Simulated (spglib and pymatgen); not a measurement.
**V12P7 structure problem**

A powder of V12P7 is hexagonal.

Simulated powder pattern, Fe Kα, λ = 1.93735 Å (kinematic, ideal powder, no thermal factors, no anomalous dispersion; the 18 strongest lines at most, above 1 %, up to 2θ = 90°):

```
2θ (°)  I/Imax (%)
------  ----------
24.11          2.5
37.85          3.6
42.42          3.8
45.38          1.5
49.38           18
51.54           21
52.04          100
56.15           26
57.68          4.5
61.98           14
63.42          4.8
63.86           13
67.09           22
69.31          2.2
74.04           15
79.30          3.3
84.35          3.6
89.75          4.9
```

What lattice and cell parameters give these lines?

Centring P, a = b = 9.276 Å, c = 3.218 Å, α = β = 90.00°, γ = 120.00°. Lines: 24.11° (1 1 -2 0), 37.85° (1 0 -1 1), 42.42° (3 0 -3 0), 45.38° (2 0 -2 1), 49.38° (2 2 -4 0), 51.54° (1 3 -4 0)+(3 1 -4 0), 52.04° (1 2 -3 1)+(2 1 -3 1), 56.15° (3 0 -3 1), 57.68° (4 0 -4 0), 61.98° (2 2 -4 1), 63.42° (3 2 -5 0)+(2 3 -5 0), 63.86° (1 3 -4 1)+(3 1 -4 1), 67.09° (4 1 -5 0)+(1 4 -5 0), 69.31° (4 0 -4 1), 74.04° (0002), 79.30° (4 2 -6 0)+(2 4 -6 0), 84.35° (5 1 -6 0)+(1 5 -6 0), 89.75° (2 4 -6 1)+(4 2 -6 1). The structure behind the pattern has space group P-6 (No. 174); the lines alone need not fix it.

Coordinates from mp-684675 of the Materials Project (computed, not measured). (spglib and pymatgen; tolerance 0.01 Å.)
